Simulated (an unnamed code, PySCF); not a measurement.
C8H8, SMILES C=c1ccc(=C)cc1.

Geometry: PBE-D3(BJ)/def2-SVP.

Vertical ionisation energy (IE) and electron affinity (EA) in eV. Rows of orbital energies are one-electron estimates. Where ΔSCF, EOM or ADC give a negative EA the extra electron is unbound and the value depends on the basis.

```json
[
 {"level": "−ε(HOMO), −ε(LUMO), HF/def2-TZVP (PySCF)", "IE": "7.40", "EA": "-1.53"},
 {"level": "−ε(HOMO), −ε(LUMO), PBE/def2-TZVP (PySCF)", "IE": "5.07", "EA": "2.70"},
 {"level": "ΔSCF, PBE0/def2-SVPD (unnamed code), final states of multiplicity 2 and 2", "IE": "7.51", "EA": "0.35"},
 {"level": "ΔSCF, PBE/def2-SVPD (unnamed code), final states of multiplicity 2 and 2", "IE": "7.56", "EA": "0.34"}
]
```

Task: What vertical singlet–triplet gap does ΔSCF give with PBE0/def2-SVPD (unnamed code) and with PBE/def2-SVPD (unnamed code)? (Estimate from the structure and the level; the computed values follow.)

Result: 1.63 and 1.74 eV (triplet above singlet where positive).
